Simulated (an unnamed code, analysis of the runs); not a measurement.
## methoxyphenylene with methyl sulfide ends, between Au (111) faces with adatoms

Aim: how well does this molecule conduct, and through which levels?

Program: the unnamed code. Level of theory: DFT PBE, plane waves, PAW; transmission of a junction between electrodes, in the first sound run; inputs show where later runs differ. Results are calculated unless marked as measured.

## 1. The structure

The cell holds 71 atoms: 47 Au, 2 S, 9 C, 1 O and 12 H. Its edges and angles: a = 8.825 Å, b = 8.825 Å, c = 22.145 Å, α = 90.0°, β = 90.0°, γ = 60.0°. Electrodes: Au (111) 3x3 face with an adatom; the apex atoms were set 8.070 Å apart; the free molecule is COc1cc(SC)ccc1SC. Regions: lower lead, 28 atoms (28 Au); bridge, 24 atoms (2 S, 9 C, 1 O and 12 H); upper lead, 19 atoms (19 Au). The structure is stacked along c, and the current runs across the ab planes.

## 2. Relaxation of the scattering region

The bridge and the electrodes' tips relax, while 45 atoms stay at the lead's spacing, so that the ends still repeat as a lead.

File input.yaml:

```yaml
crystal:
  lattice:
    - [8.8246926292, 0.0, 0.0]
    - [4.4123463146, 7.6424079975, 0.0]
    - [0.0, 0.0, 22.1448627525]
  atoms:
    - { symbol: Au, position: [0.833333333, 0.833333333, 0.0] }
    - { symbol: Au, position: [0.833333333, 0.166666667, 0.0] }
    - { symbol: Au, position: [0.833333333, 0.5, 0.0] }
    - { symbol: Au, position: [0.166666667, 0.833333333, 0.0] }
    - { symbol: Au, position: [0.166666667, 0.166666667, 0.0] }
    - { symbol: Au, position: [0.166666667, 0.5, 0.0] }
    - { symbol: Au, position: [0.5, 0.833333333, 0.0] }
    - { symbol: Au, position: [0.5, 0.166666667, 0.0] }
    - { symbol: Au, position: [0.5, 0.5, 0.0] }
    - { symbol: Au, position: [0.944444444, 0.944444444, 0.10845753] }
    - { symbol: Au, position: [0.944444444, 0.277777778, 0.10845753] }
    - { symbol: Au, position: [0.944444444, 0.611111111, 0.10845753] }
    - { symbol: Au, position: [0.277777778, 0.944444444, 0.10845753] }
    - { symbol: Au, position: [0.277777778, 0.277777778, 0.10845753] }
    - { symbol: Au, position: [0.277777778, 0.611111111, 0.10845753] }
    - { symbol: Au, position: [0.611111111, 0.944444444, 0.10845753] }
    - { symbol: Au, position: [0.611111111, 0.277777778, 0.10845753] }
    - { symbol: Au, position: [0.611111111, 0.611111111, 0.10845753] }
    - { symbol: Au, position: [0.055555556, 0.055555556, 0.21691506] }
    - { symbol: Au, position: [0.055555556, 0.388888889, 0.21691506] }
    - { symbol: Au, position: [0.055555556, 0.722222222, 0.21691506] }
    - { symbol: Au, position: [0.388888889, 0.055555556, 0.21691506] }
    - { symbol: Au, position: [0.388888889, 0.388888889, 0.21691506] }
    - { symbol: Au, position: [0.388888889, 0.722222222, 0.21691506] }
    - { symbol: Au, position: [0.722222222, 0.055555556, 0.21691506] }
    - { symbol: Au, position: [0.722222222, 0.388888889, 0.21691506] }
    - { symbol: Au, position: [0.722222222, 0.722222222, 0.21691506] }
    - { symbol: Au, position: [0.5, 0.5, 0.317780563] }
    - { symbol: S, position: [0.679228397, 0.217316377, 0.363589227] }
    - { symbol: C, position: [0.540697972, 0.121799375, 0.373791975] }
    - { symbol: C, position: [0.710026548, 0.2559808, 0.440441307] }
    - { symbol: C, position: [0.879917126, 0.183089342, 0.463134188] }
    - { symbol: C, position: [0.907725867, 0.21407131, 0.522976611] }
    - { symbol: O, position: [0.077133133, 0.1380046, 0.543291156] }
    - { symbol: C, position: [0.151311776, 0.244129411, 0.527443416] }
    - { symbol: C, position: [0.766329356, 0.31395481, 0.561628085] }
    - { symbol: C, position: [0.596626988, 0.389637946, 0.538128805] }
    - { symbol: C, position: [0.56864931, 0.361347706, 0.477985281] }
    - { symbol: S, position: [0.789504469, 0.356261668, 0.639075665] }
    - { symbol: C, position: [0.900863606, 0.134261283, 0.667927591] }
    - { symbol: H, position: [0.602559269, 0.009537346, 0.404325695] }
    - { symbol: H, position: [0.412821242, 0.218172139, 0.391721397] }
    - { symbol: H, position: [0.520870966, 0.076863273, 0.33005279] }
    - { symbol: H, position: [0.99176659, 0.101662405, 0.434565275] }
    - { symbol: H, position: [0.071540463, 0.378396063, 0.544043475] }
    - { symbol: H, position: [0.280131747, 0.187303246, 0.548782855] }
    - { symbol: H, position: [0.169449041, 0.244080222, 0.478512739] }
    - { symbol: H, position: [0.484186302, 0.471465356, 0.566491393] }
    - { symbol: H, position: [0.435310499, 0.423514296, 0.460975652] }
    - { symbol: H, position: [0.831003288, 0.065993133, 0.655039228] }
    - { symbol: H, position: [0.904457205, 0.138739039, 0.717228126] }
    - { symbol: H, position: [0.03552537, 0.061151252, 0.65157567] }
    - { symbol: Au, position: [0.5, 0.5, 0.682219437] }
    - { symbol: Au, position: [0.277777778, 0.277777778, 0.78308494] }
    - { symbol: Au, position: [0.277777778, 0.611111111, 0.78308494] }
    - { symbol: Au, position: [0.277777778, 0.944444444, 0.78308494] }
    - { symbol: Au, position: [0.611111111, 0.277777778, 0.78308494] }
    - { symbol: Au, position: [0.611111111, 0.611111111, 0.78308494] }
    - { symbol: Au, position: [0.611111111, 0.944444444, 0.78308494] }
    - { symbol: Au, position: [0.944444444, 0.277777778, 0.78308494] }
    - { symbol: Au, position: [0.944444444, 0.611111111, 0.78308494] }
    - { symbol: Au, position: [0.944444444, 0.944444444, 0.78308494] }
    - { symbol: Au, position: [0.388888889, 0.388888889, 0.89154247] }
    - { symbol: Au, position: [0.388888889, 0.722222222, 0.89154247] }
    - { symbol: Au, position: [0.388888889, 0.055555556, 0.89154247] }
    - { symbol: Au, position: [0.722222222, 0.388888889, 0.89154247] }
    - { symbol: Au, position: [0.722222222, 0.722222222, 0.89154247] }
    - { symbol: Au, position: [0.722222222, 0.055555556, 0.89154247] }
    - { symbol: Au, position: [0.055555556, 0.388888889, 0.89154247] }
    - { symbol: Au, position: [0.055555556, 0.722222222, 0.89154247] }
    - { symbol: Au, position: [0.055555556, 0.055555556, 0.89154247] }
kpoints:
  mp_grid: { grid: [2, 2, 1] }
scf:
  occupations: { method: fermi_dirac, width: 0.1 }
hamiltonian:
  xc: pbe
relax:
  constraints:
    - { sites: [0, 1, 2, 3, 4, 5, 6, 7, 8, 9, 10, 11, 12, 13, 14, 15, 16, 17, 18, 19, 20, 21, 22, 23, 24, 25, 26, 53, 54, 55, 56, 57, 58, 59, 60, 61, 62, 63, 64, 65, 66, 67, 68, 69, 70] }
  f_tol: 0.05
  max_steps: 35
```

Run with:

```bash
dft run input.yaml --threads 8 --pin off --max-ram 16384MiB --backend cpu --events-out ev --progress --plain --runs-dir out
```

Then come: the open system; landauer integrals; the free molecule.

**Question.** What will these runs give for the conductance, PBE?

The junction conducts 0.00576 G₀ at 300 K. Semilocal functionals put a molecule's frontier levels too near the Fermi level, so conductances off resonance usually come out too high. The mesh of 4 × 4 points across the current is coarse: where the lead's channel count steps, T(E) can show bumps that belong to the mesh.

* HOMO-LUMO gap of the free, neutral molecule: 3.40 eV
* conductance, PBE: 0.00576 G₀
* thermopower, PBE: 1.44 μV/K

Transport is coherent and elastic here: the atoms are frozen, so scattering by vibrations plays no part. Spin-orbit coupling is left out, which matters for the bands of heavy atoms. In 1 run the program finds the step of the lead's Hamiltonian too large, so longer leads may change the transmission. One term of the program's error estimate for a conductance, of a junction or of the perfect wire, reaches 26 % in this session. A cell with an odd number of electrons ran without spin; a level of the scatterer near the Fermi level could split if spin were allowed. A relaxation stopped at its step or time limit before it met its force limit, and the later steps went on from its last geometry, which is not a minimum.

Measured cost of this study's runs, whether or not they are used above (unnamed code, PBE, cutoff 420 eV), all on 8 threads of Arm Neoverse V2, shared host:

| run | formula | atoms | k-mesh | wall time |
| --- | --- | --- | --- | --- |
| relaxation of atoms | H12C9S2O | 24 | 1×1×1 | 94 s |
| SCF, transmission and DOS | H12Au47C9S2O | 71 | 4×4×1 | 1.8 h |

[Logs are printed without paths, hosts, clocks, repeated set-up lines and the standing remarks that a program may print on its own settings, such as how far it seeks lower states.]

[Hosts, paths, dates, database ids (printed as entryN), source tags and the programs' standing remarks are cut or masked in the printed files.]
